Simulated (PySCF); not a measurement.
Gas-phase reaction: 2 BH + BCl2NH2 = H2BNH2 + 2 BCl

Method: PySCF energies plus ideal-gas RRHO corrections (1 bar). † marks an energy on the PBE0/def2-TZVP geometry and frequencies; other levels use their own. MP2 freezes the core. 6-31G* has spherical d functions here. All species are closed-shell singlets. B3LYP is the form with VWN-RPA correlation. BCl2NH2, H2BNH2: computed as isolated molecules; such fragments, hydroxides, amides, oligomers or adducts are transient or little studied in the gas. MP2 isn't extrapolated to the basis-set limit.

B3LYP/6-31G* gives ΔH°(298 K) = -210 kJ.

Task: What do B3LYP/def2-TZVP†, BLYP/def2-TZVP†, MP2/def2-TZVPP† give?

Result: B3LYP/def2-TZVP†: -216 kJ; BLYP/def2-TZVP†: -231 kJ; MP2/def2-TZVPP†: -200 kJ. For scale, ΔH°(298 K) is -210 kJ at this level, -208 kJ at ωB97M-V/def2-TZVP†, and runs from -316 to -159 kJ over the 20 levels computed († marks an energy on the PBE0/def2-TZVP geometry).
